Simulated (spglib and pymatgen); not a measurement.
RbTi$_{2}$(PO$_{4}$)$_{3}$ structure problem

Space group R-3c, hexagonal axes (No. 167); a = b = 8.439 Å, c = 23.803 Å, α = β = 90.00°, γ = 120.00°

| atom | site | symmetry | x | y | z |
|---|---|---|---|---|---|
| Rb | 6b | -3. | 0.0000 | 0.0000 | 0.0000 |
| Ti | 12c | 3. | 0.0000 | 0.0000 | 0.1508 |
| P | 18e | .2 | 0.2798 | 0.2798 | 0.2500 |
| O | 36f | 1 | 0.1486 | 0.2109 | 0.1991 |
| O | 36f | 1 | 0.2008 | 0.0311 | 0.1014 |

Problem. List the spots of the zero-order Laue zone for the beam along [001].

Solution. one of each Friedel pair, out to 0.47 1/Å (kinematic intensities, thin crystal, no double diffraction; above 0.5 % of the strongest):

```
hkl     g (1/Å)  d (Å)  I (%)
------  -------  -----  -----
2 -1 0    0.237  4.220    100
110       0.237  4.220    100
1 -2 0    0.237  4.220    100
300       0.410  2.436     72
3 -3 0    0.410  2.436     72
030       0.410  2.436     72
4 -2 0    0.474  2.110    4.0
220       0.474  2.110    4.0
2 -4 0    0.474  2.110    4.0
```

Structure: Materials Project mp-6125, relaxed with DFT. Worked out with spglib and pymatgen to 0.01 Å.
